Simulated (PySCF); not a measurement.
Gas-phase reaction: HPO2 + H = PH2 + O2

Energies from PySCF, thermal terms from the rigid-rotor harmonic-oscillator model, ideal gas at 1 bar. † marks an energy on the PBE0/def2-TZVP geometry and frequencies; other levels use their own. 6-31G* has spherical d functions here. Open shells (unrestricted): H (multiplicity 2), PH2 (multiplicity 2), O2 (multiplicity 3); the rest are closed-shell singlets. B3LYP is the form with VWN-RPA correlation. HPO2, PH2: computed as isolated molecules; such fragments, hydroxides, amides, oligomers or adducts are transient or little studied in the gas. The harmonic model lacks anharmonicity and excited electronic states, which grow with temperature; levels with a mode under 35 cm⁻¹ are left out. Internal rotation in HPO2 is treated as a harmonic vibration of one conformer, which makes the entropy rough.

ΔH° and ΔS° at 298 K: B3LYP/6-31G* 260 kJ, 41 J/K; B3LYP/def2-TZVP† 324 kJ, 41 J/K; BLYP/def2-TZVP† 321 kJ, 41 J/K; M06-2X/def2-TZVP† 362 kJ, 41 J/K; PBE/def2-SVP 267 kJ, 40 J/K; PBE/def2-TZVP† 328 kJ, 41 J/K.

Q: With the heat capacities included, give log10 K (1 bar) at 500, 800, 1000, 1400, 1800 K from B3LYP/6-31G*, B3LYP/def2-TZVP†, BLYP/def2-TZVP†, M06-2X/def2-TZVP†, PBE/def2-SVP, PBE/def2-TZVP†.

A: 
| T (K) | B3LYP/6-31G* | B3LYP/def2-TZVP† | BLYP/def2-TZVP† | M06-2X/def2-TZVP† | PBE/def2-SVP | PBE/def2-TZVP† |
|---|---|---|---|---|---|---|
| 500 | -25.1 | -31.7 | -31.4 | -35.7 | -25.9 | -32.2 |
| 800 | -15.1 | -19.2 | -19.0 | -21.6 | -15.6 | -19.5 |
| 1000 | -11.8 | -15.0 | -14.9 | -17.0 | -12.2 | -15.3 |
| 1400 | -8.0 | -10.4 | -10.3 | -11.8 | -8.3 | -10.5 |
| 1800 | -6.0 | -7.8 | -7.7 | -8.9 | -6.2 | -7.9 |
